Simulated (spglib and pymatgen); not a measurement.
```cif
data_Cr8I4O16P4
_chemical_formula_sum 'Cr8 P4 I4 O16'
_space_group_name_H-M_alt 'P21/c'
_space_group_IT_number 14
_space_group_name_Hall '-P 2ybc'
_cell_length_a 6.52798
_cell_length_b 6.43080
_cell_length_c 12.82069
_cell_angle_alpha 90.000
_cell_angle_beta 105.004
_cell_angle_gamma 90.000
loop_
_atom_site_label
_atom_site_type_symbol
_atom_site_symmetry_multiplicity
_atom_site_Wyckoff_symbol
_atom_site_fract_x
_atom_site_fract_y
_atom_site_fract_z
_atom_site_occupancy
Cr1 Cr 4 e 0.54060 0.35070 0.10320 1
Cr2 Cr 4 e 0.08850 0.48770 0.39290 1
P1 P 4 e 0.57300 0.36880 0.37790 1
I1 I 4 e 0.00060 0.97000 0.34020 1
O1 O 4 e 0.55560 0.32610 0.26100 1
O2 O 4 e 0.53520 0.16560 0.43850 1
O3 O 4 e 0.59860 0.03100 0.10850 1
O4 O 4 e 0.20220 0.96350 0.06380 1
```

How many optical modes are there at Γ, of which symmetry, and which show in IR and Raman spectra?

Point group 2/m, 32 atoms in the primitive cell, 96 modes. Γ = 24Ag + 24Bg + 24Au + 24Bu. Acoustic: Au + 2Bu. IR active: 23Au + 22Bu. Raman active: 24Ag + 24Bg. Silent: none. (Labels as in phonopy's character tables, standard setting.)

Coordinates from mp-557217 of the Materials Project (computed, not measured). Analysis: spglib and pymatgen, 0.01 Å.
